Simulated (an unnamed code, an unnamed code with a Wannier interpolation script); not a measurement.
# From a coarse GW mesh to bands everywhere: GaN (honeycomb monolayer)

Aim: the G0W0 bands of GaN (honeycomb monolayer) along the symmetry lines, with the gap off the mesh.

Main program and level: unnamed code; PBE, Wannier functions and G0W0, plane waves, PAW.

### Step 1. Starting point

The cell holds 2 atoms: 1 Ga and 1 N. Its edges and angles: a = 3.212 Å, b = 3.212 Å, c = 23.200 Å, α = 90.0°, β = 90.0°, γ = 120.0°. Vacuum lies along c.

The structure was relaxed with PBE. The structure was generated from a model, not taken from a measurement. The runs that relaxed it are not among those shown. The default PAW set here is soft_2. Its files were made with PBE. The Coulomb interaction is cut off across the vacuum.

### Step 2. PBE bands

Levels along a band path, at the cheap level, show where the edges lie and whether the meshes to come will hold them.

This step: DFT, PBE, plane waves, PAW.

File input.yaml:

```yaml
crystal:
  lattice:
    - [3.2121510414, 0.0, 0.0]
    - [-1.6060755207, 2.7818044026, 0.0]
    - [0.0, 0.0, 23.2]
  atoms:
    - { symbol: Ga, position: [0.3333333333, 0.6666666667, 0.4999999338] }
    - { symbol: "N", position: [0.6666666667, 0.3333333333, 0.5000000662] }
  periodic: [true, true, false]
kpoints:
  mp_grid: { grid: [12, 12, 1] }
  band_path:
    path:
      - [0, 0, 0]
      - [0.5, 0, 0]
      - [0.3333333333333, 0.3333333333333, 0]
      - [0, 0, 0]
    npoints: 10
hamiltonian:
  xc: pbe
scf:
  occupations: { method: fermi_dirac, width: 0.02 }
  n_extra_bands: 101
output:
  eigenvalues: true
  fatbands: true
  write_density: true
  write_potential: true
  elf: true
  volumetric_format: npy
```

The run is started by

```console
dft run input.yaml --threads 12 --pin off --max-ram 27648MiB --backend cpu --events-out ev --progress --plain --runs-dir out
```

Numbers of over 12 decimals in the logs are rounded to 6 here.

Log:

```text
Warning: the atoms were moved onto the symmetric positions of the space group found under crystal.symmetry.tolerance 1.0e-5 (fractional; no operation is sought that the atoms, as they stand in a round, miss by more than twice it, and no atom is moved by as much as it), and the run uses the moved positions. Before a round's move an operation carried an atom to 3.07e-6 Å from where it should land, the largest such dist [...]
scf.n_extra_bands = 101 over 9 filled bands (N_el = 18.0): the run solves 110 bands
Engine: dft, x86_64-unknown-linux-gnu
Pseudopotentials: kind: paw
Pseudopotential: Ga, paw, valence charge 13, recommended cutoff 420 eV (normal), Ga.paw
Pseudopotential: N, paw, valence charge 5, recommended cutoff 420 eV (normal), N.paw
Functional definition: PBE
  parameter kappa = 0.804
  parameter beta = 0.066725
  exchange = pbe_x(kappa = kappa, mu = beta*pi^2/3)
  correlation = pbe_c(beta = beta)
Crystal: 2 atoms, lattice volume = 207.305 Å³
Basis set: ecut = 420 eV, 4085 PW (Γ)
Bands: 110, of which v1, the nominal top of the filled ones, is band 9 counted from 1 (8 counted from 0)
Symmetry: 12 space group operations
Space group: P-6m2 (ITA 187), of the structure as read, at distance tolerance 5.9e-5 Å
k-points: 19 of 144 (time reversal used)
Non-local potential: Ga, projectors of the file, l = 0: 2, l = 1: 2, l = 2: 3, l = 3: 1
Non-local potential: N, projectors of the file, l = 0: 2, l = 1: 2, l = 2: 1
PAW form: soft (Blöchl's): semilocal exchange-correlation on the pseudo side does not see the compensation charge
PAW one-centre angular grid: Ga, 590 points (default); XC on 64 Gauss nodes
PAW one-centre angular grid: N, 110 points (default); XC on 64 Gauss nodes
Initial density: superposition of atomic densities (neutral atoms: chi_scale 0, normalization atom), corrected by the library's trained network
Initial wavefunctions: pseudopotential atomic-orbital guess
Functional: x = pbe(κ = 0.804, μ = 0.219515), c = pbe(β = 0.066725)
SCF iter   1: F=—  HF=-4167.205679 eV  |F-HF|=—  |Δ(HF+E_count)|=         —  Δρ=1.84e-3  dr2=6.04e-3  ethr=1.77e-3  ⟨swp⟩=5.9  Hψ=7978  notcnv=0  defer=1575
preconditioner: auto → none  [insulator: Δε(μ)=2.090 eV  Ē_g=35.290 eV  σ=0.020 eV  W_gap=1.00  n_scr=12 (ndim 8)  ℏωp=10.9 eV  f_vac=0.816  D(μ)=0.00/eV (n_scr^D=0)  ε∞_Penn≈1.1]
SCF iter   2: F=—  HF=-4167.206485 eV  |F-HF|=—  |Δ(HF+E_count)|=   8.05e-4  Δρ=1.12e-3  dr2=2.54e-3  ethr=3.35e-5  ⟨swp⟩=3.6  Hψ=2771  notcnv=0  defer=1785
SCF iter   3: F=—  HF=-4167.206205 eV  |F-HF|=—  |Δ(HF+E_count)|=   2.80e-4  Δρ=4.21e-4  dr2=2.14e-4  ethr=1.41e-5  ⟨swp⟩=2.2  Hψ=525  notcnv=0  defer=1785
SCF iter   4: F=—  HF=-4167.206483 eV  |F-HF|=—  |Δ(HF+E_count)|=   2.78e-4  Δρ=4.16e-5  dr2=2.83e-6  ethr=1.19e-6  ⟨swp⟩=2.4  Hψ=575  notcnv=0  defer=1785
SCF iter   5: F=—  HF=-4167.206482 eV  |F-HF|=—  |Δ(HF+E_count)|=   9.71e-7  Δρ=1.53e-5  dr2=3.05e-7  ethr=1.57e-8  ⟨swp⟩=3.1  Hψ=1782  notcnv=0  defer=1785
iter 6 met the thresholds in force, and the SCF goes on: an eigenvalue changes by 18.68 meV, over its tolerance of 10.00 meV (output.eigenvalues, Limitations)
SCF iter   6: F=-4167.206485 eV  HF=-4167.206485 eV  |F-HF|=6.05e-8  |Δ(HF+E_count)|=   2.65e-6  Δρ=7.01e-6  dr2=4.72e-8  ethr=5.56e-10  ⟨swp⟩=15.3  Hψ=21097  notcnv=0
SCF iter   7: F=-4167.206485 eV  HF=-4167.206485 eV  |F-HF|=7.10e-10  |Δ(HF+E_count)|=   8.07e-9  Δρ=1.59e-6  dr2=2.48e-9  ethr=2.62e-10  ⟨swp⟩=6.5  Hψ=10616  notcnv=0
SCF 1 converged in 7 iterations: F = -4167.206485 eV  dr2 = 2.48e-9
[...]
NSCF: frozen V_eff on 31 k-points
WARN: The output density's exchange-correlation potential varies sharply where the density is thin. Do not read a vacuum level from v_tot or v_xc, or from such a field of the output density. On a cell that repeats whose density bears no net charge and no dipole along the vacuum's axis use v_es (v_loc + v_h of the components); under efield.dipole_correction with no amplitude use v_es + v_field, which holds any externa [...]
SCF converged after 7 iterations
an eigenvalue changed by more than its tolerance at an iteration that met the thresholds in force, so the SCF went on 1 time: the last check found none over its tolerance
Free energy (F): -4167.206485 eV
Harris-Foulkes:  -4167.206485 eV  (|F-HF|=7.10e-10)
Internal energy: -4167.206485 eV  (E = F + TS)
E sigma→0 (E₀):  -4167.206485 eV
Fermi energy:    -4.211089 eV
--- Per-component energies (eV) ---
  E_band       = -269.383047
  E_kinetic    = 244.505205
  E_local      = -19321.114151  (includes V_loc(G=0)·N_el)
  E_nonlocal   = 472.860497
  E_hartree    = 9450.392644
  E_xc         = -127.693996
  E_vxc        = -132.423761  (∫ρ·V_xc dr)
  E_paw        = -2118.376851  (= ΣΔE_a)
  E_vpaw       = -433.996245  (= ΣTr[D̂ρ^β])
  E_aug_tail   = -0.000032  (compensation charges beyond the density's cutoff)
  E_ewald      = 7232.220199
  E_smearing   = -0.000000  (= −TS)
  E_closure    = 0.000000  (closes the sum)
  Σ components = -4167.206485   (vs F -4167.206485, Δ=0.00e0)
--- Band table (eV; the first three rows and the last of 19) ---
  k-point 0: bands = [... 5 lower, -17.7600, -7.8633, -5.5951, -5.5951, -3.1413, -0.5256 (-0.5293°), -0.1433 (-0.1697°), 0.6232, ... 97 higher]
  k-point 1: bands = [... 5 lower, -17.7225, -7.7539, -6.2207, -5.7365, -2.6812, -0.4308 (-0.4338°), 0.0307 (-0.0019°), 0.7326, ... 97 higher]
  k-point 2: bands = [... 5 lower, -17.6045, -7.4584, -7.4369, -6.1014, -1.8911, -0.1842 (-0.1855°), 0.5055 (0.4572°), 1.0474, ... 97 higher]
  k-point 18: bands = [... 5 lower, -16.2288, -10.8445, -9.5390, -5.2953, -0.2262, 2.0836, 3.5788, 4.0432, ... 97 higher]
  ° read free of the cell's end (the report's vacuum.weakly_bound_levels)
```

The job ended after 7.2 s (12 threads of Intel Xeon 6975P-C (Granite Rapids), shared host; peak memory 1.9 GiB; 75 s of CPU time).

The column dr2 measures how far the density is from self-consistency, as an energy; F and HF (Harris–Foulkes) agree once it is small.

Numbers from this step:

```yaml
filled_bands: 9
gap: 2.154 eV
valence_top_at: K
conduction_bottom_at: Γ
least_direct_gap: 2.454 eV
```

The gap is indirect, with the least direct gap 0.30 eV higher.

Valence density in the ca plane at fractional y = 0.333, with atoms of N within 0.2 Å of it. It is the smooth field of the valence electrons, not physical close to the nuclei.

Values in e/Å³, 5 rows by 16 columns, each cell a mean:
```
0.0 0.0 0.0 0.0 0.0 0.0 0.0 0.6 1.1 0.1 0.0 0.0 0.0 0.0 0.0 0.0
0.0 0.0 0.0 0.0 0.0 0.0 0.0 1.3 2.6 0.2 0.0 0.0 0.0 0.0 0.0 0.0
0.0 0.0 0.0 0.0 0.0 0.0 0.0 0.6 1.2 0.1 0.0 0.0 0.0 0.0 0.0 0.0
0.0 0.0 0.0 0.0 0.0 0.0 0.0 0.2 0.3 0.1 0.0 0.0 0.0 0.0 0.0 0.0
0.0 0.0 0.0 0.0 0.0 0.0 0.0 0.2 0.3 0.1 0.0 0.0 0.0 0.0 0.0 0.0
```
Columns run along c (16.0 Å, from fractional 0.16 to 0.84 of the cell), rows up along a (3.2 Å). Atoms in or near the plane, at fractional coordinates: N at (0.50, 0.67).

Electrostatic potential energy in the ca plane at fractional y = 0.333, with atoms of N within 0.2 Å of it. With pseudopotentials it is smooth inside the atoms' cores, unlike the true potential.

Ten even steps from '0' (-16 eV) to '9' (0 eV), each cell a mean:
```
99999999999999999999842479999999999999999999
99999999999999999999600059999999999999999999
99999999999999999999400039999999999999999999
99999999999999999999600069999999999999999999
99999999999999999999753479999999999999999999
99999999999999999998642368999999999999999999
99999999999999999987520257899999999999999999
99999999999999999998743468999999999999999999
```
Columns run along c (16.0 Å, from fractional 0.16 to 0.84 of the cell; values clipped at the 3rd and 97th percentile), rows up along a (3.2 Å). Atoms in or near the plane, at fractional coordinates: N at (0.50, 0.67).

### Step 3. Wannier functions (Ga:4s Ga:4p N:2p) on 24×24×1

Localised functions give a small Hamiltonian that interpolates between mesh points at no cost.

This step: maximally localised Wannier functions, PBE, plane waves, PAW.

input.yaml, the sections that differ from step 2:

```yaml
kpoints:
  mp_grid: { grid: [12, 12, 1] }
scf:
  occupations: { method: fixed }
  n_extra_bands: 101
output:
  wannier:
    kmesh: [24, 24, 1]
    projections:
      - { species: Ga, l: s, shell: 4 }
      - { species: Ga, l: p, shell: 4 }
      - { species: "N", l: p, shell: 2 }
    minimise: true
    write_hr: true
    seedname: w
    conv_tol: 1.0e-07
    max_iter: 4000
    disentanglement:
      window: [-11.52, 10.59]
      frozen_window: [-11.52, -0.24]
      conv_tol: 1.0e-08
# crystal, hamiltonian: as in step 2
```

Log:

```text
[...]
Crystal: 2 atoms, lattice volume = 207.305 Å³
Basis set: ecut = 420 eV, 4085 PW (Γ)
Bands: 110, of which v1, the nominal top of the filled ones, is band 9 counted from 1 (8 counted from 0)
Symmetry: 12 space group operations
[...]
k-points: 19 of 144 (time reversal used)
[...]
SCF iter   1: F=—  HF=-4167.205703 eV  |F-HF|=—  |Δ(HF+E_count)|=         —  Δρ=1.84e-3  dr2=6.06e-3  ethr=1.77e-3  ⟨swp⟩=4.4  Hψ=6790  notcnv=0  defer=1871
[...]
SCF iter   7: F=-4167.206485 eV  HF=-4167.206485 eV  |F-HF|=3.80e-10  |Δ(HF+E_count)|=   2.20e-8  Δρ=1.35e-6  dr2=1.77e-9  ethr=2.10e-10  ⟨swp⟩=5.8  Hψ=10248  notcnv=0
SCF 1 converged in 7 iterations: F = -4167.206485 eV  dr2 = 1.77e-9
[...]
NSCF: frozen V_eff on 64 k-points
the Wannier pass solved 64 of the 576 points of its mesh, and has the states at the others by symmetry: states obtained by the crystal's operations at points that were solved too leave a residual of 6.65e-13 eV (read by the count's bands and the next), within 8.33e-6 eV
SCF converged after 7 iterations
[...]
Free energy (F): -4167.206485 eV
[...]
Internal energy: -4167.206485 eV  (E = F + TS)
E sigma→0 (E₀):  -4167.206485 eV
Fermi energy:    -5.295311 eV
[...]
--- Band table (eV; the first three rows and the last of 19) ---
  k-point 0: bands = [... 5 lower, -17.7600, -7.8633, -5.5951, -5.5951, -3.1413, -0.5257 (-0.5294°), -0.1436 (-0.1699°), 0.6228, ... 97 higher]
  k-point 1: bands = [... 5 lower, -17.7225, -7.7539, -6.2207, -5.7365, -2.6812, -0.4309 (-0.4339°), 0.0305 (-0.0021°), 0.7322, ... 97 higher]
  k-point 2: bands = [... 5 lower, -17.6045, -7.4584, -7.4369, -6.1014, -1.8911, -0.1842 (-0.1855°), 0.5053 (0.4570°), 1.0470, ... 97 higher]
  k-point 18: bands = [... 5 lower, -16.2288, -10.8445, -9.5390, -5.2953, -0.2262, 2.0836, 3.5787, 4.0432, ... 97 higher]
  ° read free of the cell's end (the report's vacuum.weakly_bound_levels)
Wannier search: line search 1 of at most 4000: gauge-dependent spread (as the search counts it) 4.8899357 Å², largest recent change 1.3e0 Å² and fall left 2.0e-3 Å² against conv_tol 1.0e-7 Å², 0 stops escaped
```

It took 16 s on 12 threads; peak memory 4.8 GiB; 2.5 min of CPU time.

This step gave:

- gauge-invariant spread: 14.51 Å²
- diagonal spread: 0.1053 Å²
- off-diagonal spread: 2.221 Å²
- total spread: 16.84 Å²
- least projectability: 0.2533
- localisation steps: 43
- disentanglement steps: 652
- r.m.s. interpolation error: 1.05e-4 eV
- r.m.s. error near the gap: 1.33e-4 eV

Near the gap the model misses directly solved bands by 0.1 meV r.m.s. and by 1 meV at most in the window tested. This tests the starting bands, not the corrections carried with them.

Wannier functions, by row:

| function | x (Å) | y (Å) | z (Å) | spread (Å²) | nearest atom | distance (Å) |
| --- | --- | --- | --- | --- | --- | --- |
| 1 | -0.26 | 2.004 | 10.56 | 2.999 | Ga1 | 1.083 |
| 2 | -0.26 | 2.004 | 12.64 | 2.999 | Ga1 | 1.083 |
| 3 | 0.58 | 2.248 | 11.6 | 3.415 | Ga1 | 0.701 |
| 4 | -0.051 | 1.155 | 11.6 | 3.415 | Ga1 | 0.701 |
| 5 | 1.606 | 0.928 | 11.6 | 1.486 | N2 | 0.001 |
| 6 | 1.633 | 0.983 | 11.6 | 1.262 | N2 | 0.062 |
| 7 | 1.571 | 0.876 | 11.6 | 1.262 | N2 | 0.062 |

Frozen up to 5.05 eV; above it the model need not follow the bands. Electronic bands along the path, in eV, zero at the valence-band top:

```csv
point,band 7,band 8,band 9,band 10,band 11,band 12,band 13
Γ,-2.57,-0.30,-0.30,2.15,4.77,10.93,10.93
halfway,-3.51,-1.66,-1.26,4.16,5.43,8.83,13.11
M,-6.07,-2.08,-0.34,4.77,5.24,8.60,15.39
halfway,-5.86,-3.15,-0.19,4.92,6.42,8.78,13.01
K,-5.55,-4.24,0.00,5.07,7.39,9.45,11.18
halfway,-3.89,-1.93,-1.39,4.75,5.46,8.78,13.12
Γ,-2.57,-0.30,-0.30,2.15,4.77,10.93,10.93
```

The same for Kohn-Sham, solved directly:

```
point  band 7  band 8  band 9  band 10  band 11  band 12  band 13
    Γ   -2.57   -0.30   -0.30     2.15     4.77     5.15     5.92
    M   -6.07   -2.08   -0.34     4.77     5.23     8.25     9.23
    K   -5.55   -4.24    0.00     5.07     7.38     8.87     9.34
    Γ   -2.57   -0.30   -0.30     2.15     4.77     5.15     5.92
```

The first set of electronic bands as a text plot (rows in eV, shown from -6.1 to 8.2 only):

```
    7.9 |
    7.3 |                            ++++++++
    6.7 |                          ++        ++
    6.1 |                         +            +++
    5.5 |       ++++++++  ++++++++             ++++++++++
    4.9 |+++++++      +++++++++++++++++++++++++     ++   ++++++++
    4.3 |         ++++                                +++
    3.7 |       ++                                       ++
    3.1 |     ++                                           ++
    2.5 | ++++                                               +++
    1.9 |+                                                      +
    1.3 |
    0.7 |
    0.2 |                           *********
   -0.4 |*******        ************         *****         ******
   -1.0 |   **  ********                          **     **
   -1.6 |     **  ******                            *****  **
   -2.2 |   ******      ********                  ****   ****
   -2.8 |***    **              ***            ***    ***    ****
   -3.4 |         **               **        **
   -4.0 |           **               ********       **
   -4.6 |                                         **
   -5.2 |             **                     *****
   -5.8 |               *********************
         Γ                   M           K                      Γ
```

### Step 4. G0W0 at every point of the mesh: 12×12×1 mesh, 336 empty bands, screening to 80 eV

G0W0 replaces the xc potential by the self-energy, built once from these orbitals. Only a window of levels is corrected, while the sums run over the empty bands that the input names.

This step: G0W0 on PBE, plane waves, PAW.

input.yaml, the sections that differ from step 3:

```yaml
scf:
  occupations: { method: fixed }
gw:
  n_empty_bands: 336
  ecut_chi: 80.0
  qp_bands: [v3, c2]
  screening: { model: contour_deformation }
# crystal, kpoints, hamiltonian: as in step 3
# output: removed
```

Log:

```text
[...]
Crystal: 2 atoms, lattice volume = 207.305 Å³
Basis set: ecut = 420 eV, 4085 PW (Γ)
Bands: 13, of which v1, the nominal top of the filled ones, is band 9 counted from 1 (8 counted from 0)
Symmetry: 12 space group operations
[...]
k-points: 19 of 144 (time reversal used)
[...]
SCF iter   1: F=—  HF=-4167.205421 eV  |F-HF|=—  |Δ(HF+E_count)|=         —  Δρ=1.80e-3  dr2=5.85e-3  ethr=1.77e-3  ⟨swp⟩=5.6  Hψ=1348  notcnv=0  defer=38
[...]
SCF iter   6: F=-4167.206485 eV  HF=-4167.206485 eV  |F-HF|=1.81e-9  |Δ(HF+E_count)|=   3.16e-6  Δρ=3.20e-6  dr2=1.42e-8  ethr=5.56e-10  ⟨swp⟩=11.6  Hψ=1439  notcnv=0
SCF 1 converged in 6 iterations: F = -4167.206485 eV  dr2 = 1.42e-8
[...]
G₀W₀ screening: q 1/19
[... further progress lines ...]
SCF converged after 6 iterations
Free energy (F): -4167.206485 eV
[...]
Internal energy: -4167.206485 eV  (E = F + TS)
E sigma→0 (E₀):  -4167.206485 eV
Fermi energy:    -5.295310 eV
[...]
--- Band table (eV; the first three rows and the last of 19) ---
  k-point 0: bands = [... 5 lower, -17.7599, -7.8633, -5.5951, -5.5951, -3.1413, -0.5237 (-0.5273°), -0.1392, 0.6307]
  k-point 1: bands = [... 5 lower, -17.7224, -7.7539, -6.2207, -5.7365, -2.6812, -0.4291 (-0.4320°), 0.0351, 0.7402]
  k-point 2: bands = [... 5 lower, -17.6044, -7.4584, -7.4369, -6.1014, -1.8910, -0.1830 (-0.1843°), 0.5104, 1.0554]
  k-point 18: bands = [... 5 lower, -16.2288, -10.8445, -9.5390, -5.2953, -0.2261, 2.0836, 3.5788, 4.0432]
  ° read free of the cell's end (the report's vacuum.weakly_bound_levels)
--- G₀W₀: contour deformation, 6 samples at zero and on the imaginary axis and 4 off it, 144 q-points, 336 empty bands' worth ---
  eigenvalues of the whole cell's RPA ε∞ on this k-mesh (on a slab, of 1 + 4πα/V) = 1.1016, 1.7223, 1.7223; static W/v taken at q = 0 is 0.775656
  bands read: the sum over 345 bands ends inside a degenerate multiplet in 1 slot, whose members it reads at an even weight; the widest, k=0: bands 345 to 346 (counted from 1) at 1/2 each
    ik  band        ε_KS         Σx   Σc(E_QP)       V_xc       Z   E_QP_lin       E_QP  E_QP is
     0     7     -7.8633   -17.6082     3.4325   -12.9201  0.7141    -9.1869    -9.1189  root
     0     8     -5.5951   -24.3427     2.7654   -20.6138  0.7619    -6.5778    -6.5586  root
     0     9     -5.5951   -24.3427     2.7654   -20.6138  0.7619    -6.5778    -6.5586  root
     0    10     -3.1413    -8.7604    -2.7033   -12.5219  0.8148    -2.0643    -2.0832  root
     0    11     -0.5237    -2.2066    -1.3750    -4.1395  0.8775     0.0389     0.0341  root
     1     7     -7.7539   -17.7010     3.4008   -13.0479  0.7162    -9.0730    -9.0062  root
     1     8     -6.2207   -23.5323     2.6990   -19.8321  0.7583    -7.2457    -7.2218  root
     1     9     -5.7365   -24.1540     2.7978   -20.3794  0.7606    -6.7337    -6.7134  root
     1    10     -2.6812    -8.9833    -2.5585   -12.5881  0.8103    -1.6151    -1.6350  root
     1    11     -0.4291    -2.4088    -1.4497    -4.4514  0.8720     0.1693     0.1638  root
     2     7     -7.4584   -23.1793     3.0429   -19.0507  0.7412    -8.5874    -8.5441  root
     2     8     -7.4369   -17.9777     3.3118   -13.4267  0.7210    -8.7375    -8.6760  root
     2     9     -6.1014   -23.6802     2.8813   -19.7955  0.7570    -7.1280    -7.1048  root
     2    10     -1.8910    -8.0851    -2.6449   -11.7802  0.8081    -0.8172    -0.8408  root
[...]
18     7    -10.8445   -21.2058     4.0110   -16.1728  0.6733   -11.9246   -11.8665  root
    18     8     -9.5390   -20.0940     3.7119   -15.2613  0.7054   -10.7226   -10.6598  root
    18     9     -5.2953   -21.0732     3.0079   -17.0913  0.7397    -6.2936    -6.2694  root
    18    10     -0.2261    -5.2306    -3.4743    -9.6459  0.7982     0.7367     0.7150  root
    18    11      2.0836    -9.4883    -4.3924   -15.3021  0.7314     3.5952     3.5051  root
```

It took 3.3 min on 12 threads; peak memory 5.6 GiB.

Numbers from this step:

| Item | Value |
| --- | --- |
| bands summed | 345 |
| plane waves in the screening matrix | 339 |
| q-points in the mesh | 144 |
| G0W0 gap on the mesh | 4.186 eV |
| k of the valence top | 0.3333, 0.3333, 0 |
| k of the conduction bottom | 0, 0, 0 |
| starting gap on the mesh | 2.154 eV |
| Z at the valence top | 0.7397 |
| Z at the conduction bottom | 0.8148 |
| least direct G0W0 gap on the computed points | 4.475 eV |

The gap on the mesh goes from 2.15 eV to 4.19 eV, a correction of +2.03 eV. Between the two edge states, bare exchange in place of the xc potential would open the gap by 7.74 eV, and correlation takes back 5.71 eV.

(Continued in part 2 of 2.)

[Paths, hosts, dates, memory and timing lines, banners, echoed tables and standing remarks are left out of the program output.]

[Logs are printed without paths, hosts, clocks, repeated set-up lines and the standing remarks that a program may print on its own settings, such as how far it seeks lower states.]

[Runs of the session that timed out or met a known fault of the program may be left out.]

[Hosts, paths, dates, database ids (printed as entryN), source tags and the programs' standing remarks are cut or masked in the printed files.]
